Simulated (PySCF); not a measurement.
Au(CNMe) (C2H3AuN), SMILES [N+](#[C-]->[Au+])C, charge +1, multiplicity 1. Geometry: PBE-D3(BJ)/def2-SVP. The spin state was assumed, not searched. The isomer is the one that the SMILES or the coordinates give; other isomers of the formula were not compared. The def2 effective core potentials stand for the cores of Au; spin–orbit coupling is left out.

Calculation: PBE-D3(BJ)/def2-SVP in PySCF.

Harmonic wavenumbers (cm⁻¹): 152, 152, 357, 377, 377, 1006, 1073, 1073, 1362, 1384, 1384, 2331, 2984, 3095, 3095. Rotational constants (GHz): 152.4, 1.215, 1.215; symmetry number 3.

Task: Work out the zero-point energy and the ideal-gas rigid-rotor harmonic-oscillator thermochemistry at 298.15 K and 1 atm.

Result: ZPE = ½ Σ hcν = ½ × 20202 cm⁻¹ = 28.88 kcal/mol. H − E(el) = 32.77 kcal/mol. Entropy in cal/(mol K): translation 42.30, rotation 22.59, vibration 8.82, total 73.72. G − E(el) = 10.79 kcal/mol. Cp = 17.67 cal/(mol K).
